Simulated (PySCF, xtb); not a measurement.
(2R)-2-fluorobutan-1-ol (C₄H₉FO), SMILES CC[C@@H](F)CO. One conformer was computed; it need not be the lowest.

Harmonic wavenumbers (cm⁻¹) from GFN2-xTB run with xtb at its own minimum, in rising order: 80, 95, 196, 239, 246, 342, 410, 470, 502, 803, 864, 954, 994, 1034, 1083, 1104, 1114, 1128, 1181, 1245, 1280, 1285, 1316, 1342, 1351, 1415, 1466, 1474, 1500, 1502, 2880, 2894, 2989, 2992, 2999, 3032, 3044, 3047, 3538.

Task: What does PBE-D3(BJ)/def2-SVP (PySCF) give at its own minimum? (An estimate is asked for; the answer gives what the named calculation found.)

Result: 99, 125, 202, 238, 246, 321, 415, 464, 514, 753, 819, 935, 960, 1025, 1052, 1093, 1098, 1119, 1178, 1238, 1274, 1293, 1339, 1346, 1363, 1365, 1402, 1418, 1431, 1434, 2903, 2926, 2971, 2973, 3021, 3027, 3058, 3073, 3698. Paired by order, the mean absolute difference is 26 cm⁻¹ and the zero-point energies are 79.2 and 78.9 kcal/mol.
